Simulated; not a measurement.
# The 2H-HfCl2 bilayer (2H stacking) between two gates, part 3 of 3

Aim: screening and gap of the neutral 2H-HfCl2 bilayer (2H stacking) between oppositely charged gates.

Plane-wave DFT, PBE-D3(BJ), built-in PAW.

So far, gap along the path (eV): step 3 (gated layer, displacement field 0, start network) 0.847; step 4 (displacement field 0.905 V/nm) 0.774; step 5 (displacement field 1.81 V/nm) 0.655; step 6 (displacement field 2.71 V/nm) 0.522.

## 7. Gated layer, displacement field 3.62 V/nm

Input file input.yaml:

```yaml
crystal:
  lattice:
    - [3.3164561746, 0.0, 0.0]
    - [-1.6582280873, 2.8721352978, 0.0]
    - [0.0, 0.0, 50.0967920484]
  atoms:
    - { symbol: Cl, position: [0.3333333333, 0.6666666667, 0.4002252276] }
    - { symbol: Hf, position: [0.0, 0.0, 0.4348665422] }
    - { symbol: Cl, position: [0.3333333333, 0.6666666667, 0.4694124183] }
    - { symbol: Cl, position: [0.0, 0.0, 0.5305875817] }
    - { symbol: Hf, position: [0.3333333333, 0.6666666667, 0.5651334578] }
    - { symbol: Cl, position: [0.0, 0.0, 0.5997747724] }
  periodic: [true, true, false]
  symmetry: { detect: true }
kpoints:
  mp_grid: { grid: [24, 24, 1] }
  band_path:
    path: [[0, 0, 0], [0.5, 0, 0], [0.33333333, 0.33333333, 0], [0, 0, 0]]
    npoints: 16
hamiltonian:
  xc: pbe
  dispersion: d3bj
scf:
  occupations: { method: fermi_dirac, width: 0.02585 }
  convergence: { dr2_threshold: 1.0e-10 }
output:
  forces: true
  eigenvalues: true
  dos: { projected: true, e_range: [-3, 3], de: 0.01 }
  write_potential: true
  write_density: true
  volumetric_format: npy
  elf: true
external_charges:
  - { charge: 0, barrier: 10, axis: 3, height: 33.547, sigma: 0.25 }
  - { charge: -0.019051, axis: 3, height: 35.047, sigma: 0.5 }
  - { charge: 0, barrier: 10, axis: 3, height: 16.55, sigma: 0.25 }
  - { charge: 0.019051, axis: 3, height: 15.05, sigma: 0.5 }
```

The run is started by

```sh
> dft run input.yaml --threads 4 --pin off --max-ram 8192MiB --backend cpu --events-out ev --progress --plain --runs-dir out
```

Numbers of over 12 decimals in the logs are rounded to 6 here.

Log:

```text
[...]
Crystal: 6 atoms, lattice volume = 477.188 Å³
Basis set: ecut = 420 eV, 9479 PW (Γ), exchange–correlation on 48×48×720 points (8 copies of the dense FFT grid, shifted against one another)
Bands: 48, of which v1, the nominal top of the filled ones, is band 40 counted from 1 (39 counted from 0)
Symmetry: 6 space group operations
k-points: 61 of 576 (time reversal used)
[...]
--- Band table (eV; the first three rows and the last of 61) ---
  k-point 0: bands = [... 36 lower, -7.7750, -7.7750, -4.8900, -4.2240, -2.6234, -2.6234, -2.0373, -2.0373, ... 4 higher]
  k-point 1: bands = [... 36 lower, -7.8270, -7.7962, -4.8796, -4.2218, -2.6644, -2.5972, -2.0815, -2.0111, ... 4 higher]
  k-point 2: bands = [... 36 lower, -7.9712, -7.8551, -4.8551, -4.2197, -2.7623, -2.5174, -2.1768, -1.9313, ... 4 higher]
  k-point 60: bands = [... 36 lower, -9.4103, -9.0151, -3.9883, -3.4033, -1.6577, -1.3232, -1.0126, -0.9633, ... 4 higher]
[key lines of the parts left out:]
SCF converged after 14 iterations
Free energy (F): -35771.255519 eV
Fermi energy:    -3.233066 eV
```

Run time: 56 s. Hardware: 4 threads of Intel Xeon Platinum 8375C at 2.90GHz (Ice Lake), shared host; peak memory 1.6 GiB.

Running mean over a fixed 2.6 Å (it still follows the layers) of the planar mean; beyond a gate it holds the 10 eV model barrier. Electron's electrostatic potential energy less the Fermi level against z:

```
z (Å)  electron's electrostatic potential energy less the Fermi level (eV)
    4                                                                 11.4
    6                                                                 11.4
    8                                                                 11.4
   10                                                                 11.4
   12                                                                 11.4
   14                                                                 11.4
   16                                                                 8.83
   18                                                                 2.17
   20                                                                -5.69
   22                                                                -9.82
   24                                                                -3.70
   26                                                                -3.10
   28                                                                -9.41
   30                                                                -5.44
   32                                                                 3.48
   34                                                                 11.4
   36                                                                 15.1
   38                                                                 15.1
   40                                                                 15.1
   42                                                                 15.1
   44                                                                 15.1
   46                                                                 15.1
```

The gap, the smaller of path and mesh, is 0.385 eV.

## 8. Gated layer, displacement field -1.81 V/nm

input.yaml, as its differences from that of step 7:

```diff
@@ -35,4 +35,4 @@
   - { charge: 0, barrier: 10, axis: 3, height: 33.547, sigma: 0.25 }
-  - { charge: -0.019051, axis: 3, height: 35.047, sigma: 0.5 }
+  - { charge: 0.009525, axis: 3, height: 35.047, sigma: 0.5 }
   - { charge: 0, barrier: 10, axis: 3, height: 16.55, sigma: 0.25 }
-  - { charge: 0.019051, axis: 3, height: 15.05, sigma: 0.5 }
+  - { charge: -0.009525, axis: 3, height: 15.05, sigma: 0.5 }
```

Log:

```text
[...]
Crystal: 6 atoms, lattice volume = 477.188 Å³
Basis set: ecut = 420 eV, 9479 PW (Γ), exchange–correlation on 48×48×720 points (8 copies of the dense FFT grid, shifted against one another)
Bands: 48, of which v1, the nominal top of the filled ones, is band 40 counted from 1 (39 counted from 0)
Symmetry: 6 space group operations
k-points: 61 of 576 (time reversal used)
[...]
--- Band table (eV; the first three rows and the last of 61) ---
  k-point 0: bands = [... 36 lower, -7.9313, -7.9313, -4.7662, -4.3376, -2.4742, -2.4742, -2.1768, -2.1768, ... 4 higher]
  k-point 1: bands = [... 36 lower, -7.9816, -7.9536, -4.7538, -4.3375, -2.5147, -2.4481, -2.2189, -2.1506, ... 4 higher]
  k-point 2: bands = [... 36 lower, -8.1222, -8.0168, -4.7232, -4.3413, -2.6115, -2.3684, -2.3154, -2.0706, ... 4 higher]
  k-point 60: bands = [... 36 lower, -9.3969, -9.1576, -3.8395, -3.5418, -1.5444, -1.1737, -1.0648, -0.8958, ... 4 higher]
[key lines of the parts left out:]
SCF converged after 14 iterations
Free energy (F): -35771.280475 eV
Fermi energy:    -3.235750 eV
```

Elapsed: 69 s, on 4 threads; peak memory 1.6 GiB; 4.5 min of CPU time.

The density of states has structure finer than the step of the table below, so its rows give means over 0.1 eV, whole bins alone (the curve runs from -3 to 1.51 eV). Peaks (eV: height): -1.47: 9.09, -1.21: 6.67, -1.11: 6.22, 0.46: 2.93, 0.80: 5.20, 0.85: 5.78, 0.95: 4.36.

The density of states by energy, zero at the Fermi level of the run, which the smearing sets inside the gap; means over each step:

```
energy (eV)  density of states (states/eV a cell)
       -2.1                                     0
       -2.0                                0.0171
       -1.9                                  1.92
       -1.8                                  1.97
       -1.7                                  2.07
       -1.6                                  4.53
       -1.5                                  7.72
       -1.4                                  3.47
       -1.3                                  3.64
       -1.2                                  5.16
       -1.1                                  3.42
       -1.0                                  1.35
       -0.9                                  1.16
       -0.8                                 0.986
       -0.7                                 0.873
       -0.6                                 0.521
       -0.5                                 0.393
       -0.4                                 0.366
       -0.3                                0.0660
       -0.2                                     0
       -0.1                                     0
        0.0                                     0
        0.1                                     0
        0.2                                     0
        0.3                               0.00654
        0.4                                  1.84
        0.5                                  2.21
        0.6                                  1.37
        0.7                                  1.27
        0.8                                  4.00
        0.9                                  2.68
        1.0                                  2.62
        1.1                                  2.44
        1.2                                  2.38
        1.3                                  2.34
        1.4                                  2.41
```

The gap, the smaller of path and mesh, is 0.655 eV.

## 9. The series together

This step: plane-wave DFT, PBE-D3(BJ), built-in PAW; response to a displacement field between two gates.

The potential behind each gate is read from every run and counted from the uncharged case.

This step gave:

```yaml
electrostatic_distance_between_the_gates: 10.21 Å
geometric_distance_between_the_gates: 20.00 Å
```

Electron's potential behind the upper gate less behind the lower, less the value without field. Table of step of the electron's potential energy between the gates by displacement field D/eps0:

```
displacement field D/eps0 (V/nm)  step of the electron's potential energy between the gates (eV)
                           -1.81                                                           -1.85
                            0.00                                                               0
                            0.90                                                           0.925
                            1.81                                                            1.85
                            2.71                                                            2.77
                            3.62                                                            3.69
```

The smaller of the gaps on the path and on the k-mesh, counted as 0 under 0.03 eV. Table of gap by displacement field D/eps0:

```
displacement field D/eps0 (V/nm)  gap (eV)
                           -1.81     0.655
                            0.00     0.847
                            0.90     0.773
                            1.81     0.655
                            2.71     0.522
                            3.62     0.385
```

By hand: 3.62 V/nm over the 20.00 Å between the sheets would give 7.24 V in vacuum; the run has 3.69 V, as over 10.21 Å.

## 10. Varying the input

This step: plane-wave DFT, PBE-D3(BJ), built-in PAW.

An input spoilt on purpose, to show how the run answers: it repeats the earlier run at 0.905 V/nm with crystal.atoms[5].position from [0.0, -0.0, 0.5997747724] to [0.33333333, 0.66666667, 0.56513346], and scf.max_iter set to 75.

input.yaml, as its differences from that of step 8:

```diff
@@ -11,3 +11,3 @@
     - { symbol: Hf, position: [0.3333333333, 0.6666666667, 0.5651334578] }
-    - { symbol: Cl, position: [0.0, 0.0, 0.5997747724] }
+    - { symbol: Cl, position: [0.33333333, 0.66666667, 0.56513346] }
   periodic: [true, true, false]
@@ -25,2 +25,3 @@
   convergence: { dr2_threshold: 1.0e-10 }
+  max_iter: 75
 output:
@@ -28,3 +29,2 @@
   eigenvalues: true
-  dos: { projected: true, e_range: [-3, 3], de: 0.01 }
   write_potential: true
@@ -32,7 +32,6 @@
   volumetric_format: npy
-  elf: true
 external_charges:
   - { charge: 0, barrier: 10, axis: 3, height: 33.547, sigma: 0.25 }
-  - { charge: 0.009525, axis: 3, height: 35.047, sigma: 0.5 }
+  - { charge: -0.004763, axis: 3, height: 35.047, sigma: 0.5 }
   - { charge: 0, barrier: 10, axis: 3, height: 16.55, sigma: 0.25 }
-  - { charge: -0.009525, axis: 3, height: 15.05, sigma: 0.5 }
+  - { charge: 0.004763, axis: 3, height: 15.05, sigma: 0.5 }
```

Log:

```text
Error: atoms 4 (Hf) and 5 (Cl) coincide: fractional positions [0.3333333333, 0.6666666667, 0.5651334578] and [0.33333333, 0.66666667, 0.56513346] are 1.12e-7 Å apart, within the symmetry tolerance 1e-5 (fractional) on every axis — remove the duplicate or separate the sites (indices count the expanded atom list at the failing check: the typed cell's during the `space_group:` round-trip, otherwise the final one with `supercell:` and `defects:` applied)
```

It took 0.03 s on 4 threads; peak memory 0.049 GiB.

The run ended with an error.

The program's message: “Error: atoms 4 (Hf) and 5 (Cl) coincide: fractional positions [0.3333333333, 0.6666666667, 0.5651334578] and [0.33333333, 0.66666667, 0.56513346] are 1.12e-7 Å apart, within the symmetry tolerance 1e- …”

The fault put into the input: atoms that overlap.

## 11. The same run with other settings

Another changed input: it repeats the earlier run at 0.905 V/nm with scf.n_extra_bands to 32 and scf.eigensolver.kind to davidson.

input.yaml, as its differences from that of step 10:

```diff
@@ -11,3 +11,3 @@
     - { symbol: Hf, position: [0.3333333333, 0.6666666667, 0.5651334578] }
-    - { symbol: Cl, position: [0.33333333, 0.66666667, 0.56513346] }
+    - { symbol: Cl, position: [0.0, 0.0, 0.5997747724] }
   periodic: [true, true, false]
@@ -25,3 +25,4 @@
   convergence: { dr2_threshold: 1.0e-10 }
-  max_iter: 75
+  n_extra_bands: 32
+  eigensolver: { kind: davidson }
 output:
```

Log:

```text
[...]
Crystal: 6 atoms, lattice volume = 477.188 Å³
Basis set: ecut = 420 eV, 9479 PW (Γ), exchange–correlation on 48×48×720 points (8 copies of the dense FFT grid, shifted against one another)
Bands: 72, of which v1, the nominal top of the filled ones, is band 40 counted from 1 (39 counted from 0)
Symmetry: 6 space group operations
k-points: 61 of 576 (time reversal used)
[...]
SCF iter  14: F=-35771.286718 eV  HF=-35771.286718 eV  |F-HF|=5.17e-10  |Δ(HF+E_count)|=  4.37e-11  Δρ=3.39e-8  dr2=5.28e-12  ethr=1.76e-12 (applied; sched 1.00e-12)  ⟨swp⟩=2.1  Hψ=6841  notcnv=0
the search or the solves at the SCF's close may have found levels that the self-consistency loop had missed (the run counts none). By its estimate they hold under 1e-12 electrons; where the run keeps them, the occupations were computed again with them
SCF 1 converged in 14 iterations: F = -35771.286718 eV  dr2 = 5.28e-12
  Residual-converged pass: ⟨swp⟩=7.4  Hψ=17596  notcnv=0  max |occ|·‖R‖ = 9.9e-9 eV (tolerance 1.0e-8 eV)  dr2=5.44e-12  dr2_onsite=1.44e-12  max |Δocc| = 3.8e-12
[...]
SCF converged after 14 iterations
Free energy (F): -35771.286718 eV
[...]
Internal energy: -35771.286718 eV  (E = F + TS)
E sigma→0 (E₀):  -35771.286718 eV
Fermi energy:    -3.245901 eV
[...]
--- Forces (eV/Å), atoms and charges each counted from 1 ---
  atom   1  Cl     0.00000000     0.00000000    -0.01324216
  atom   2  Hf    -0.00000000    -0.00000000     0.02235737
  atom   3  Cl    -0.00000000     0.00000000    -0.00709721
  atom   4  Cl     0.00000000    -0.00000000    -0.01441332
  atom   5  Hf     0.00000000    -0.00000000     0.02283584
  atom   6  Cl     0.00000000    -0.00000000    -0.01009581
  external charge   1     0.00000000     0.00000000     0.00245205
  external charge   2     0.00000000     0.00000000    -0.00021554
  external charge   3     0.00000000     0.00000000    -0.00279617
  external charge   4     0.00000000     0.00000000     0.00021541
  max |Σ_I F_I| component, the external charges' with the atoms': 4.63e-7 eV/Å
--- Band table (eV; the first three rows and the last of 61) ---
  k-point 0: bands = [... 36 lower, -8.0085, -8.0085, -4.7221, -4.3794, -2.4008, -2.4008, -2.2479, -2.2479, ... 28 higher]
  k-point 1: bands = [... 36 lower, -8.0581, -8.0313, -4.7081, -4.3808, -2.4405, -2.3748, -2.2905, -2.2217, ... 28 higher]
  k-point 2: bands = [... 36 lower, -8.1972, -8.0962, -4.6725, -4.3896, -2.5368, -2.3872, -2.2952, -2.1416, ... 28 higher]
  k-point 60: bands = [... 36 lower, -9.3508, -9.2266, -3.7667, -3.6121, -1.5067, -1.0997, -1.0993, -0.9541, ... 28 higher]
```

Wall time 1.8 min (4 threads); peak memory 1.7 GiB.

Numbers from this step:

* gap along the path: 0.7735 eV
* smallest direct gap along the path: 1.649 eV
* gap, the smaller of path and mesh: 0.7735 eV
* potential beyond the upper barrier and gate, less the barrier, from the Fermi level: 3.709 eV

The electronic bands at the labelled points (eV, zero at the Fermi level of the run, which the smearing sets inside the gap):

```
  point  band 37  band 38  band 39  band 40  band 41  band 42  band 43  band 44
      Γ    -4.76    -4.76    -1.48    -1.13     0.85     0.85     1.00     1.00
halfway    -5.22    -5.06    -1.56    -1.40     0.74     1.05     1.80     1.87
      M    -5.33    -5.16    -1.87    -1.69     1.90     2.18     2.27     2.61
halfway    -5.93    -5.87    -1.27    -1.10     2.06     2.30     2.33     2.48
      K    -6.10    -5.98    -0.52    -0.37     1.74     2.15     2.15     2.29
halfway    -5.41    -5.34    -1.42    -1.27     0.52     0.85     2.13     2.41
      Γ    -4.76    -4.76    -1.48    -1.13     0.85     0.85     1.00     1.00
```

```
                                                                                quantity  this run  earlier run  difference
                                                                 gap along the path (eV)    0.7735       0.7735      5.0e-6
                                                 smallest direct gap along the path (eV)     1.649        1.649      4.0e-6
potential beyond the upper barrier and gate, less the barrier, from the Fermi level (eV)     3.709        3.709           0
```

Nothing in the table moves by 0.01 in its unit.

## 12. Outcome

| Quantity | Value |
| --- | --- |
| gap with uncharged gates | 0.847 eV |
| electrostatic distance between the gates | 10.2 Å |
| geometric distance between the gates | 20.0 Å |
| gap at 3.62 V/nm | 0.385 eV |

In words: The gap goes from 0.85 to 0.39 eV at 3.6 V/nm. The layers screen the field: the voltage is that of a vacuum gap 9.8 Å narrower than the real distance. The gates are charged sheets behind model barriers, not atoms. Gaps are the smaller of those on the path and on the mesh; band edges between these points would make them smaller still. Spin-orbit coupling is left out, which matters for the bands of elements this heavy.

[Logs are printed without paths, hosts, clocks, repeated set-up lines and the standing remarks that a program may print on its own settings, such as how far it seeks lower states.]

[Hosts, paths, dates, database ids (printed as entryN), source tags and the programs' standing remarks are cut or masked in the printed files.]

[Maps of the electrostatic potential energy from the program leave out the sawtooth potential of an applied field or a dipole correction, so their vacuum need not be flat; planar profiles and work functions include it.]

[The density of states shown here was stored with 400 of the rows of the run's finer table, so its peaks can read low, often by over a quarter, or be missed, and its means over a window can be off by a tenth or more.]
